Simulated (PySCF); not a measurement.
Gas-phase reaction: 3 Cl₂ + C₄H₁₀ (isobutane) = 2 CH₃Cl + 2 CH₂Cl₂

Method: PySCF energies (xtb for GFN2) plus ideal-gas RRHO corrections (1 bar). Table values come from the NASA 1993 polynomials. † marks an energy on the PBE0/def2-TZVP geometry and frequencies; other levels use their own. 6-31G* has spherical d functions here. All species are closed-shell singlets.

Levels: a) HF/6-31G*; b) GFN2-xTB; c) HF/def2-TZVP†; d) PBE/def2-SVP; e) PBE0/def2-SVP†.

Q: Order the levels by the distance of their ΔH°(298 K) from the table for this reaction, closest first.

A: d (-4 kJ), e (-22 kJ), c (-44 kJ), a (-94 kJ), b (+185 kJ)

The table gives -220 kJ. The order holds for this reaction alone, and for the 1993 entries, some of which have been revised since.
